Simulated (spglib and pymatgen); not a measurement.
```cif
data_H4As4Ca4O20Zn4
_chemical_formula_sum 'Ca4 Zn4 H4 As4 O20'
_space_group_name_H-M_alt 'P212121'
_space_group_IT_number 19
_space_group_name_Hall 'P 2ac 2ab'
_cell_length_a 5.93377
_cell_length_b 7.48900
_cell_length_c 9.04653
_cell_angle_alpha 90.000
_cell_angle_beta 90.000
_cell_angle_gamma 90.000
loop_
_atom_site_label
_atom_site_type_symbol
_atom_site_symmetry_multiplicity
_atom_site_Wyckoff_symbol
_atom_site_fract_x
_atom_site_fract_y
_atom_site_fract_z
_atom_site_occupancy
Ca1 Ca 4 a 0.52410 0.13000 0.17280 1
Zn1 Zn 4 a 0.24240 0.23640 0.49380 1
H1 H 4 a 0.47900 0.49240 0.01910 1
As1 As 4 a 0.01650 0.87490 0.32410 1
O1 O 4 a 0.00770 0.39330 0.57190 1
O2 O 4 a 0.25610 0.10540 0.70990 1
O3 O 4 a 0.01110 0.55200 0.05700 1
O4 O 4 a 0.90880 0.20530 0.06080 1
O5 O 4 a 0.23210 0.34710 0.26730 1
```

### Question
Which lines does a powder of this crystal give with neutron radiation (λ = 1.5401 Å)?

### Answer
Simulated powder pattern, neutron, λ = 1.5401 Å (kinematic, ideal powder, no thermal factors, coherent scattering alone; the 30 strongest lines at most, above 1 %, up to 2θ = 90°):

```tsv
2θ (°)	I/Imax (%)	hkl
21.46	63	(111)
25.72	26	(021)
28.15	53	(120)
33.94	31	(211)
34.54	40	(122)
38.17	48	(212)
38.28	99	(023)
39.99	83	(221)
40.40	35	(131)
48.57	29	(040)
48.61	30	(311)
48.66	39	(231)
49.79	62	(133)
50.70	58	(204)
52.86	35	(042)
57.01	100	(233)
60.16	32	(143)
61.19	74	(215)+(323)
62.03	31	(242)
62.54	44	(400)
64.82	28	(411)
65.27	47	(225)
67.91	31	(333)
71.73	27	(315)
75.75	39	(423)
78.10	26	(253)
78.17	45	(160)
82.95	32	(440)
84.28	41	(037)
89.70	45	(246)
```

Coordinates from mp-24018 of the Materials Project (computed, not measured). Analysis: spglib and pymatgen, 0.01 Å.
